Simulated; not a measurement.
Run on InP (F-43m, 2 atoms in the cell): relaxation of cell and atoms.

Level of theory: LDA (PW92), PAW files made with PBE (plane waves).

The change in words: atoms on their sites; basis.ecutwfc: 420 eV → 505 eV; relax: default → cell and atoms. Reference geometry:
```
CELL_PARAMETERS angstrom
      0.00000     2.92619     2.92619
      2.92619     0.00000     2.92619
      2.92619     2.92619     0.00000
ATOMIC_POSITIONS crystal
  In 0.00493 0.00493 0.00493
  P  0.25000 0.25000 0.25000
```

Reference input (self-consistent single point, DFT, LDA (PW92), plane waves, PAW files made with PBE): basis.ecutwfc = 420 eV; kpoints.mp_grid.grid = 7 7 7; hamiltonian.xc = lda; hamiltonian.pseudopotentials = {kind: paw} (the program's default PAW files); scf.occupations.method = fermi_dirac; scf.occupations.width = 0.02 eV. This run's input differs from it in these lines:

Input for the program:
```diff
@@ -7,6 +7,6 @@
   atoms:
-    - { symbol: In, position: [0.00493300, 0.00493300, 0.00493300] }
+    - { symbol: In, position: [0.00000000, 0.00000000, 0.00000000] }
     - { symbol: P, position: [0.25000000, 0.25000000, 0.25000000] }
 basis:
-  ecutwfc: 420.0 eV
+  ecutwfc: 505.0 eV
 kpoints:
@@ -23,2 +23,4 @@
     width: 0.02 eV
+relax:
+  cell: {}
 output:
```

The program printed (abridged):

```
   [... SCF lines of the steps left out ...]
relax step   1: F+E_penalty+E_count = -6183.59748017 eV  Δ(F+E_penalty+E_count) = +0.000e0 eV  max|allowed force component| = 2.220e-16 eV/Å  Δτ_max = 0.0000 Å  P = -0.924 GPa  Ω = 50.112 Å³  (7 SCF iters, dr2 threshold 1.00e-7 eV, accepted)
relax step   2: F+E_penalty+E_count = -6183.59940489 eV  Δ(F+E_penalty+E_count) = -1.925e-3 eV  max|allowed force component| = 9.021e-17 eV/Å  Δτ_max = 0.0000 Å  P = +0.142 GPa  Ω = 49.350 Å³  energy of the carried Pulay correction = +2.876e-5 eV  [...]
relax step   3: F+E_penalty+E_count = -6183.59944420 eV  Δ(F+E_penalty+E_count) = -3.931e-5 eV  max|allowed force component| = 7.517e-17 eV/Å  Δτ_max = 0.0000 Å  P = -0.003 GPa  Ω = 49.450 Å³  energy of the carried Pulay correction = +2.495e-5 eV  [...]
relax step   4: F+E_penalty+E_count = -6183.59942231 eV  Δ(F+E_penalty+E_count) = +2.189e-5 eV  max|allowed force component| = 7.633e-17 eV/Å  Δτ_max = 0.0000 Å  P = -0.003 GPa  Ω = 49.450 Å³  stress off target by 3.09e-3 GPa  SCF on the basis [...]
basis re-selected at this cell: Δ(F+E_penalty+E_count) = +2.189e-5 eV, ΔP = +0.000 GPa vs the last step
the relaxation is at rest under the 24 symmetry operations that the run kept from its start: a minimum is not shown …
Stability not checked: this state was not tested for a lower state beside it, because too few of the mixer's solves of this state at the end of the SCF gave a …
Free energy (F): -6183.599422 eV
Internal energy: -6183.599422 eV  (E = F + TS)
   [... lines left out ...]
Fermi energy:    7.303487 eV
   [... lines left out ...]
to start a new deck from the relaxed geometry:
  cell:  # Å, volume = 49.4497 Å³
    - [9.426438260856843e-34, 2.913251847954583, 2.913251847954583]
    - [2.913251847954583, 4.942510871908722e-33, 2.913251847954583]
    - [2.913251847954583, 2.913251847954583, 6.190877019968142e-33]
  atoms:
    - { symbol: In, position: [-1.0954052420765653e-33, 1.2489779375703226e-33, 1.295941016326226e-33] }
    - { symbol: P, position: [0.25, 0.25, 0.25] }
```

The run converged. 

Summary of the result:
```
Property                                                                                                             Value
-----------------------------------------------  -------------------------------------------------------------------------
Free energy E − TS (on the zero of these files)                                                              -6183.5994 eV
Gap on the k-point mesh                                                                                            0.57 eV
Pressure                                                                                                          0.00 GPa
Final cell                                       a = 4.120 Å, b = 4.120 Å, c = 4.120 Å, α = 60.00°, β = 60.00°, γ = 60.00°
Final volume per atom                                                                                             24.72 Å³
Relaxation steps                                                                                                         4
```

The starting cell has typed, rounded lattice constants, without a prior relaxation at this level. Its lattice was rescaled by up to half a per cent. The relaxation keeps the symmetry of its start, so its end need not be a minimum. The program's pressure includes its estimate of the finite-basis (Pulay) stress.
